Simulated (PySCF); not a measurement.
Gas-phase reaction: GeF4 + 3 O + 2 ClF = GeCl2 + 3 F2O

Computed with PySCF (xtb for GFN2) and rigid-rotor harmonic-oscillator thermochemistry at 1 bar. † marks an energy on the PBE0/def2-TZVP geometry and frequencies; other levels use their own. CCSD(T) freezes the core. 6-31G* has spherical d functions here. Open shells (unrestricted): O (multiplicity 3, electronic degeneracy 9); the rest are closed-shell singlets. GFN2 has no spin-polarisation term. Spin-orbit splitting is ignored; it lowers the true energy and changes the entropy of O. B3LYP is the form with VWN-RPA correlation. Ge: all electrons, no relativistic terms. CCSD(T) isn't extrapolated to the basis-set limit; its ΔH°(298 K) is 573.0 kJ in def2-SVP and 542.8 kJ in def2-TZVPP. The harmonic model lacks anharmonicity and excited electronic states, which grow with temperature; levels with a mode under 35 cm⁻¹ are left out.

ΔH° and ΔS° at 298 K: B3LYP/6-31G* 329 kJ, -188 J/K; CCSD(T)/def2-SVP† 573 kJ, -190 J/K; GFN2-xTB -953 kJ, -207 J/K; HF/def2-TZVP† 1323 kJ, -190 J/K; PBE/def2-TZVP† 185 kJ, -190 J/K.

**Question.** With the heat capacities included, give log10 K (1 bar) at 600, 800, 1000, 1600, 2000 K from B3LYP/6-31G*, CCSD(T)/def2-SVP†, GFN2-xTB, HF/def2-TZVP†, PBE/def2-TZVP†.

**Answer.** 
| T (K) | B3LYP/6-31G* | CCSD(T)/def2-SVP† | GFN2-xTB | HF/def2-TZVP† | PBE/def2-TZVP† |
|---|---|---|---|---|---|
| 600 | -38.7 | -60.1 | 71.9 | -125.4 | -26.3 |
| 800 | -31.8 | -47.8 | 50.9 | -96.8 | -22.5 |
| 1000 | -27.6 | -40.5 | 38.3 | -79.7 | -20.3 |
| 1600 | -21.5 | -29.7 | 19.2 | -54.2 | -17.0 |
| 2000 | -19.5 | -26.1 | 12.8 | -45.7 | -16.0 |
